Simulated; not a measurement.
Input and output of a self-consistent single point for BP (R3m, 2 atoms in the cell) (unnamed code).

Level of theory: PBE (plane waves, PAW; the unnamed code).

The change in words: lattice scaled by 0.98; basis.ecutwfc: 420 eV → 735 eV. Reference geometry:
```
BP
1.0
    0.00000     2.28135     2.28135
    2.28135     0.00000     2.28135
    2.28135     2.28135     0.00000
B P
1 1
Direct
  0.00633   0.00633   0.00633
  0.25000   0.25000   0.25000
```

Reference input (self-consistent single point, DFT, PBE, plane waves, default PAW files): basis.ecutwfc = 420 eV; kpoints.mp_grid.grid = 9 9 9; hamiltonian.xc = pbe; hamiltonian.pseudopotentials = {kind: paw} (the program's default PAW files); scf.occupations.method = fermi_dirac; scf.occupations.width = 0.05 eV. This run's input differs from it in these lines:

Input for the unnamed code:
```diff
@@ -2,10 +2,10 @@
   lattice:
-    - [0.000000, 2.281350, 2.281350]
-    - [2.281350, 0.000000, 2.281350]
-    - [2.281350, 2.281350, 0.000000]
+    - [0.000000, 2.235723, 2.235723]
+    - [2.235723, 0.000000, 2.235723]
+    - [2.235723, 2.235723, 0.000000]
   atoms:
-    - { symbol: B, position_ang: [0.028868, 0.028868, 0.028868] }
-    - { symbol: P, position_ang: [1.140675, 1.140675, 1.140675] }
+    - { symbol: B, position_ang: [0.028291, 0.028291, 0.028291] }
+    - { symbol: P, position_ang: [1.117862, 1.117862, 1.117862] }
 basis:
-  ecutwfc: 420.0 eV
+  ecutwfc: 735.0 eV
 kpoints:
```

Log, with long lists cut:

```
SCF iter   1: F=—  HF=-912.389868 eV  |F-HF|=—  |Δ(HF+E_count)|=         —  Δρ=1.63e-3  dr2=4.35e-4  ethr=1.77e-3  ⟨swp⟩=6.0  Hψ=6332  notcnv=0
all-band conjugate gradients solve this SCF's bands
preconditioner: auto → none
SCF iter   2: F=—  HF=-912.390055 eV  |F-HF|=—  |Δ(HF+E_count)|=   1.87e-4  Δρ=8.43e-4  dr2=1.40e-4  ethr=5.43e-6  ⟨swp⟩=2.4  Hψ=1722  notcnv=0
SCF iter   3: F=—  HF=-912.390038 eV  |F-HF|=—  |Δ(HF+E_count)|=   1.76e-5  Δρ=3.83e-4  dr2=1.33e-5  ethr=1.75e-6  ⟨swp⟩=2.0  Hψ=1002  notcnv=0
SCF iter   4: F=—  HF=-912.390056 eV  |F-HF|=—  |Δ(HF+E_count)|=   1.80e-5  Δρ=9.88e-5  dr2=2.12e-6  ethr=1.67e-7  ⟨swp⟩=2.0  Hψ=1020  notcnv=0
iter 5 did not close the SCF: its close was put off for the readings that it lacked (scf_convergence_deferred on its scf_iter line)
SCF iter   5: F=-912.390056 eV  HF=-912.390056 eV  |F-HF|=7.60e-9  |Δ(HF+E_count)|=   9.26e-8  Δρ=6.10e-6  dr2=3.43e-9  ethr=2.66e-8  ⟨swp⟩=2.7  Hψ=1034  notcnv=0
SCF iter   6: F=-912.390056 eV  HF=-912.390056 eV  |F-HF|=1.85e-10  |Δ(HF+E_count)|=   9.48e-9  Δρ=6.82e-7  dr2=4.63e-11  ethr=4.29e-11  ⟨swp⟩=2.9  Hψ=3535  notcnv=0
SCF 1 converged in 6 iterations: F = -912.390056 eV  dr2 = 4.63e-11
Free energy (F): -912.390056 eV
Internal energy: -912.390055 eV  (E = F + TS)
E sigma→0 (E₀):  -912.390055 eV
Entropy (-TS):   -0.000001 eV (-0.000 meV/atom)
Fermi energy:    10.548923 eV
--- Forces (eV/Å), atoms counted from 1 ---
  atom   1  B     -0.64287984    -0.64287984    -0.64287984
  atom   2  P      0.64287809     0.64287809     0.64287809
--- Stress (GPa, compression-positive) ---
        9.392878       2.098287       2.098287
        2.098287       9.392878       2.098287
        2.098287       2.098287       9.392878
  P = ⅓ Tr σ = 9.3929 GPa (93.929 kbar)
  The stress holds the Pulay correction. Without it, at fixed plane waves, as pw.x and ABINIT print it: P = 9.3894 GPa
```

The run converged in 6 iterations. Against the reference run the free energy goes up by 15.5 meV/atom, the pressure goes from -1.26 to 9.39 GPa, the largest force goes from 1.004 to 1.114 eV/Å and the gap on the mesh goes from 1.040 to 0.940 eV. The full log also holds: “iter 5 did not close the SCF: its close was put off for the readings that it lacked (scf_convergence_deferred on its scf_iter line)”.

The starting cell has typed, rounded lattice constants, without a prior relaxation at this level. Its lattice was rescaled by up to half a per cent. One atom was moved a little off its site on purpose. For this run, on top of that: lattice scaled by 0.98. Forces in this geometry exceed 1 eV/Å. The unnamed code's pressure includes its estimate of the finite-basis (Pulay) stress.
